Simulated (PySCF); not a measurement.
Gas-phase reaction: 4 SnH2Cl2 = 2 SnCl3 + H2 + 2 SnH3Cl

Energies from PySCF, thermal terms from the rigid-rotor harmonic-oscillator model, ideal gas at 1 bar. † marks an energy on the PBE0/def2-TZVP geometry and frequencies. Open shells (unrestricted): SnCl3 (multiplicity 2); the rest are closed-shell singlets. Sn: scalar-relativistic def2 core potential, no spin-orbit coupling. SnH2Cl2, SnCl3, SnH3Cl: computed as isolated molecules; such fragments, hydroxides, amides, oligomers or adducts are transient or little studied in the gas.

LDA/def2-TZVP† gives ΔH°(298 K) = 160 kJ.

### Question
What do HF/def2-TZVP†, r2SCAN/def2-TZVP†, M06-2X/def2-TZVP† give?

### Answer
HF/def2-TZVP†: 137 kJ; r2SCAN/def2-TZVP†: 129 kJ; M06-2X/def2-TZVP†: 134 kJ. For scale, ΔH°(298 K) is 160 kJ at this level, 162 kJ at ωB97M-V/def2-TZVP†, and runs from -57 to 179 kJ over the 17 levels computed.
